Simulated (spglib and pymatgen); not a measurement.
Be$_{5}$Pd in F-43m

```cif
data_Be20Pd4
_chemical_formula_sum 'Be20 Pd4'
_space_group_name_H-M_alt 'F-43m'
_space_group_IT_number 216
_space_group_name_Hall 'F -4 2 3'
_cell_length_a 5.97583
_cell_length_b 5.97583
_cell_length_c 5.97583
_cell_angle_alpha 90.000
_cell_angle_beta 90.000
_cell_angle_gamma 90.000
loop_
_atom_site_label
_atom_site_type_symbol
_atom_site_symmetry_multiplicity
_atom_site_Wyckoff_symbol
_atom_site_fract_x
_atom_site_fract_y
_atom_site_fract_z
_atom_site_occupancy
Be1 Be 4 c 0.25000 0.25000 0.25000 1
Be2 Be 16 e 0.62461 0.62461 0.62461 1
Pd1 Pd 4 a 0.00000 0.00000 0.00000 1
```

How many optical modes are there at Γ, of which symmetry, and which show in IR and Raman spectra?

Point group -43m, 6 atoms in the primitive cell, 18 modes. Γ = A1 + E + T1 + 4T2. Acoustic: T2. IR active: 3T2. Raman active: A1 + E + 3T2. Silent: T1. (Labels as in phonopy's character tables, standard setting.)

The structure is the DFT-relaxed one (GGA, GGA+U or r2SCAN) of Materials Project entry mp-650. Worked out with spglib and pymatgen to 0.01 Å.
